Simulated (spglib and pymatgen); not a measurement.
# Tl(ZnSb)₂ in I4cm

Space group I4cm (No. 108); a = 8.524 Å, b = 8.524 Å, c = 7.489 Å, α = 90.00°, β = 90.00°, γ = 90.00°

```
atom  site  symmetry       x       y       z
----  ----  --------  ------  ------  ------
Zn      8c       ..m  0.3586  0.1414  0.3653
Tl      4a       4..  0.0000  0.0000  0.2475
Sb      8c       ..m  0.3465  0.1535  0.0095
```

Q: Decompose the zone-centre vibrations into irreducible representations and say which are IR or Raman active.

A: Point group 4mm, 10 atoms in the primitive cell, 30 modes. Γ = 5A1 + 3A2 + 2B1 + 4B2 + 8E. Acoustic: A1 + E. IR active: 4A1 + 7E. Raman active: 4A1 + 2B1 + 4B2 + 7E. Silent: 3A2. (Labels as in phonopy's character tables, standard setting.)

The structure is the DFT-relaxed one (GGA, GGA+U or r2SCAN) of Materials Project entry mp-29740. (spglib and pymatgen; tolerance 0.01 Å.)
